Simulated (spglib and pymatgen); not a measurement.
## Dy3GaS6 in Cmc2₁

Space group Cmc2₁ (No. 36); a = 10.660 Å, b = 13.249 Å, c = 6.439 Å, α = β = γ = 90.00°

```csv
atom,site,symmetry,x,y,z
Dy,8b,1,0.3150,0.4006,0.2734
Dy,4a,m..,0.0000,0.5980,0.3635
Ga,4a,m..,0.0000,0.2008,0.2373
S,8b,1,0.1653,0.2672,0.0592
S,8b,1,0.3374,0.0306,0.0695
S,4a,m..,0.0000,0.2170,0.5872
S,4a,m..,0.0000,0.0408,0.0928
```

### Question
Describe the stacking of atomic layers parallel to (100) and the surface mesh of an ideal cut.

### Answer
Surface mesh 6.439 Å × 13.249 Å, angle 90.0°, area 85.32 Å². The stacking repeats (up to a lateral shift) every 5.330 Å. Layers (atoms within 0.1 Å grouped), per mesh:

```
layer  height (Å)       atoms  gap to next (Å)
-----  ----------  ----------  ---------------
1            0.00  Dy2 Ga2 S4             1.75
2            1.75          S4             0.22
3            1.97         Dy2             1.39
4            3.36         Dy2             0.22
5            3.58          S4             1.75
```

Coordinates from mp-1189242 of the Materials Project (computed, not measured). Analysis: spglib and pymatgen, 0.01 Å.
